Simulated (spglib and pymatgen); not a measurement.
**Ba2ZnF6: a form to analyse**

Space group I4/mmm (No. 139); a = b = 4.2004 Å, c = 16.3388 Å, α = β = γ = 90.00°

```json
[
 {"atom": "Ba", "site": "4e", "symmetry": "4mm", "x": "0.0000", "y": "0.0000", "z": "0.1518"},
 {"atom": "Zn", "site": "2b", "symmetry": "4/mmm", "x": "0.0000", "y": "0.0000", "z": "0.5000"},
 {"atom": "F", "site": "4e", "symmetry": "4mm", "x": "0.0000", "y": "0.0000", "z": "0.3794"},
 {"atom": "F", "site": "4c", "symmetry": "mmm.", "x": "0.0000", "y": "0.5000", "z": "0.0000"},
 {"atom": "F", "site": "4d", "symmetry": "-4m2", "x": "0.0000", "y": "0.5000", "z": "0.2500"}
]
```

**Question.** Which lines does a powder of this crystal give with neutron radiation (λ = 1.5401 Å)?

**Answer.** Simulated powder pattern, neutron, λ = 1.5401 Å (kinematic, ideal powder, no thermal factors, coherent scattering alone; the 30 strongest lines at most, above 1 %, up to 2θ = 90°):

| 2θ (°) | I/Imax (%) | hkl |
|---|---|---|
| 21.73 | 4.5 | (004) |
| 21.82 | 14 | (101) |
| 26.77 | 9.4 | (103) |
| 32.85 | 3.8 | (006) |
| 37.39 | 100 | (114) |
| 43.02 | 74 | (200) |
| 44.30 | 25 | (008) |
| 45.12 | 8.5 | (116) |
| 48.70 | 4.0 | (204) |
| 48.74 | 6.2 | (211) |
| 51.40 | 5.8 | (213) |
| 55.04 | 19 | (109) |
| 55.17 | 6.1 | (206) |
| 62.47 | 40 | (220) |
| 63.46 | 55 | (208) |
| 66.97 | 2.5 | (224) |
| 67.01 | 1.9 | (301) |
| 68.88 | 3.4 | (0 0 12) |
| 69.20 | 1.9 | (303) |
| 72.30 | 26 | (219) |
| 72.40 | 4.1 | (226) |
| 75.12 | 66 | (314) |
| 76.95 | 13 | (1 1 12) |
| 79.51 | 5.1 | (1 0 13) |
| 79.75 | 41 | (228) |
| 80.33 | 7.2 | (316) |
| 83.01 | 2.9 | (321) |
| 84.76 | 11 | (2 0 12) |
| 85.06 | 2.9 | (323) |
| 87.98 | 11 | (309) |

Structure: Materials Project mp-7739, relaxed with DFT. By spglib and pymatgen, symprec 0.01 Å.
